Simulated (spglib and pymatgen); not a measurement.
Simulated powder pattern, Fe Kα, λ = 1.93735 Å (kinematic, ideal powder, no thermal factors, no anomalous dispersion; the 14 strongest lines at most, above 1 %, up to 2θ = 90°):

```csv
2θ (°),I/Imax (%)
24.49,21
24.56,42
30.75,6.2
31.19,100
31.36,73
41.78,13
46.97,15
47.90,12
50.20,8.8
50.35,5.9
50.58,7.3
57.81,11
77.40,9.4
82.02,6.7
```

Question: To which candidate does the pattern belong?
(A) VN, P-6m2 (No. 187), a = b = 2.7339 Å, c = 2.6414 Å, α = β = 90.00°, γ = 120.00°
(B) BP, F-43m (No. 216), a = b = c = 4.5321 Å, α = β = γ = 90.00°
(C) P2Ru, Pnnm (No. 58), a = 5.1101 Å, b = 5.9002 Å, c = 2.8975 Å, α = β = γ = 90.00°
(D) P3N5, C2/c (No. 15), a = 8.1121 Å, b = 5.8504 Å, c = 9.1636 Å, α = γ = 90.00°, β = 115.76°

Answer: D, P3N5, C2/c (No. 15), a = 8.1121 Å, b = 5.8504 Å, c = 9.1636 Å, α = γ = 90.00°, β = 115.76°

Other candidates: BP, DFT-relaxed, Materials Project mp-1479; VN, DFT-relaxed, Materials Project mp-1018027; P2Ru, DFT-relaxed, Materials Project mp-1413.

The structure is the DFT-relaxed one (GGA, GGA+U or r2SCAN) of Materials Project entry mp-567907. Analysis: spglib and pymatgen, 0.01 Å.
